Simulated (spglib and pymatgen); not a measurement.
# YbRh$_{2}$ in Fd-3m

Space group Fd-3m, origin choice 1 (No. 227); a = b = c = 7.5009 Å, α = β = γ = 90.00°

```
atom  site  symmetry       x       y       z
----  ----  --------  ------  ------  ------
Yb      8a      -43m  0.0000  0.0000  0.0000
Rh     16d      .-3m  0.6250  0.6250  0.6250
```

All Rh atoms are moved by 0.15 Å along [111], the rest is kept.

**Question.** Which space group has the crystal after this change?

**Answer.** Trigonal, point group 3m (order 6, from 48), Pearson symbol hR6. Geometry alone; nothing is said of energy. Sites in one of the equivalent settings:

Space group R3m, hexagonal axes (No. 160); a = 5.304 Å, b = 5.304 Å, c = 12.992 Å, α = 90.00°, β = 90.00°, γ = 120.00°

```tsv
atom	site	symmetry	x	y	z
Yb	3a	3m	0.0000	0.0000	0.7500
Yb	3a	3m	0.0000	0.0000	0.0000
Rh	9b	.m	0.5000	0.5000	0.8635
Rh	3a	3m	0.0000	0.0000	0.3635
```

The structure is the DFT-relaxed one (GGA, GGA+U or r2SCAN) of Materials Project entry mp-2235. Worked out with spglib and pymatgen to 0.01 Å.
